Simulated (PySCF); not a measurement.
Gas-phase reaction: 3 SiH4 + C3H4 (cyclic) ⇌ CH3SiH3 + 2 CH3SiH2

Computed with PySCF and rigid-rotor harmonic-oscillator thermochemistry at 1 bar. † marks an energy on the PBE0/def2-TZVP geometry and frequencies; other levels use their own. CCSD(T) freezes the core. 6-31G* has spherical d functions here. Open shells (unrestricted): CH3SiH2 (multiplicity 2); the rest are closed-shell singlets. B3LYP is the form with VWN-RPA correlation. CH3SiH2: computed as isolated molecules; such fragments, hydroxides, amides, oligomers or adducts are transient or little studied in the gas. CCSD(T) isn't extrapolated to the basis-set limit.

| level | ΔH°(298 K), kJ |
|---|---|
| B3LYP/6-31G* | -117 |
| B3LYP/def2-TZVP† | [?] |
| BLYP/def2-TZVP† | -97 |
| CCSD(T)/def2-SVP† | -96 |
| CCSD(T)/def2-TZVPP† | [?] |
| PBE/def2-SVP | -121 |
| r2SCAN/def2-TZVP† | [?] |

Question: Complete the blanks.

Answer: 
- B3LYP/def2-TZVP†, ΔH°(298 K), kJ: -111
- CCSD(T)/def2-TZVPP†, ΔH°(298 K), kJ: -117
- r2SCAN/def2-TZVP†, ΔH°(298 K), kJ: -158
